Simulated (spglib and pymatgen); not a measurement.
Simulated powder pattern, Cu Kα, λ = 1.54184 Å (kinematic, ideal powder, no thermal factors, no anomalous dispersion; the 14 strongest lines at most, above 1 %, up to 2θ = 90°):

| 2θ (°) | I/Imax (%) |
|---|---|
| 19.01 | 37 |
| 26.05 | 57 |
| 27.74 | 72 |
| 28.73 | 37 |
| 29.14 | 50 |
| 29.54 | 51 |
| 30.11 | 100 |
| 30.24 | 33 |
| 31.26 | 59 |
| 36.54 | 31 |
| 41.15 | 30 |
| 42.66 | 40 |
| 43.70 | 46 |
| 44.58 | 35 |

Pick the candidate that matches the pattern.
A) K2Si4O9, P-1 (No. 2), a = 4.9389 Å, b = 8.3464 Å, c = 12.1241 Å, α = 71.14°, β = 89.68°, γ = 89.08°
B) K2B4O7, P-1 (No. 2), a = 6.4926 Å, b = 9.5892 Å, c = 10.3987 Å, α = 89.42°, β = 77.38°, γ = 78.93°
C) K2SO4, Pnma (No. 62), a = 7.4296 Å, b = 5.7367 Å, c = 10.0158 Å, α = β = γ = 90.00°
D) Ba(BO2)2, R-3c, hexagonal axes (No. 167), a = b = 7.2780 Å, c = 39.3826 Å, α = β = 90.00°, γ = 120.00°

B, K2B4O7, P-1 (No. 2), a = 6.4926 Å, b = 9.5892 Å, c = 10.3987 Å, α = 89.42°, β = 77.38°, γ = 78.93°

Other candidates: Ba(BO2)2, DFT-relaxed, Materials Project mp-540659; K2SO4, DFT-relaxed, Materials Project mp-4529; K2Si4O9, DFT-relaxed, Materials Project mp-558603.

The structure is the DFT-relaxed one (GGA, GGA+U or r2SCAN) of Materials Project entry mp-17166. Worked out with spglib and pymatgen to 0.01 Å.
